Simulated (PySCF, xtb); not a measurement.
C2H3BO3, SMILES O=C1COB1O. Other conformers were not sampled.

Harmonic wavenumbers (cm⁻¹) from GFN2-xTB in xtb 6.7.1 at its own minimum, in rising order: 140, 245, 254, 495, 533, 565, 627, 703, 876, 887, 947, 1027, 1091, 1128, 1209, 1399, 1427, 1839, 2955, 2963, 3625.

### Question
What does PBE0-D3(BJ)/def2-SVP (PySCF) give at its own minimum? (Estimate from the structure and the level; the computed values follow.)

### Answer
164, 258, 297, 501, 509, 623, 658, 711, 938, 949, 989, 1047, 1164, 1209, 1318, 1453, 1578, 1939, 3069, 3143, 3931. Paired by order, the mean absolute difference is 74 cm⁻¹ and the zero-point energies are 35.6 and 37.8 kcal/mol.
